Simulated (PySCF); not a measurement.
Gas-phase reaction: Sr + F2 → SrF2

Energies from PySCF, thermal terms from the rigid-rotor harmonic-oscillator model, ideal gas at 1 bar. 'Table' is the NASA 1993 thermochemical table (part measured, part estimated). † marks an energy on the PBE0/def2-TZVP geometry and frequencies; other levels use their own. MP2 and CCSD(T) freeze the core. All species are closed-shell singlets. B3LYP is the form with VWN-RPA correlation. Sr: scalar-relativistic def2 core potential, no spin-orbit coupling. MP2 isn't extrapolated to the basis-set limit. CCSD(T) isn't extrapolated to the basis-set limit. The table's entry may be an old estimate for SrF2 (not checked at source).

```tsv
level	ΔH°(298 K), kJ
table	-930.1
B3LYP/def2-TZVP†	-913.3
CCSD(T)/def2-SVP†	-862.0
MP2/def2-TZVPP†	(withheld)
PBE/def2-SVP	(withheld)
PBE/def2-TZVP†	-901.2
PBE0/def2-SVP†	(withheld)
PBE0/def2-TZVP	-916.3
LDA/def2-TZVP†	(withheld)
```

**Question.** Some entries are withheld; supply them.

**Answer.** 
- MP2/def2-TZVPP†, ΔH°(298 K), kJ: -927.6
- PBE/def2-SVP, ΔH°(298 K), kJ: -901.8
- PBE0/def2-SVP†, ΔH°(298 K), kJ: -918.0
- LDA/def2-TZVP†, ΔH°(298 K), kJ: -920.2
